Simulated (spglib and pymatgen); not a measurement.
Input:

```
SrWN3
1.0
    6.13683    -1.91126     0.00000
    6.13683     1.91126     0.00000
   -1.57353     0.00000     6.51334
Sr W N
2 2 6
Direct
  0.38301   0.38301   0.66463
  0.61699   0.61699   0.33537
  0.15199   0.15199   0.86977
  0.84801   0.84801   0.13023
  0.15396   0.15396   0.60502
  0.84604   0.84604   0.39498
  0.00268   0.00268   0.10691
  0.99732   0.99732   0.89309
  0.32051   0.32051   0.02444
  0.67949   0.67949   0.97556
```

Question: Reduce this cell to its standard setting and name the space group.

Answer: Monoclinic, point group 2/m, Pearson symbol mS20; the primitive cell holds 10 atoms. Sites, in one of the equivalent choices of origin:

Space group C2/m (No. 12); a = 12.2737 Å, b = 3.8225 Å, c = 6.7007 Å, α = γ = 90.00°, β = 103.58°

```tsv
atom	site	symmetry	x	y	z
Sr	4i	m	0.1170	0.5000	0.3354
W	4i	m	0.3480	0.5000	0.1302
N	4i	m	0.1540	0.0000	0.6050
N	4i	m	0.0027	0.0000	0.1069
N	4i	m	0.3205	0.0000	0.0244
```

Structure: Materials Project mp-989513, relaxed with DFT. Analysis: spglib and pymatgen, 0.01 Å.
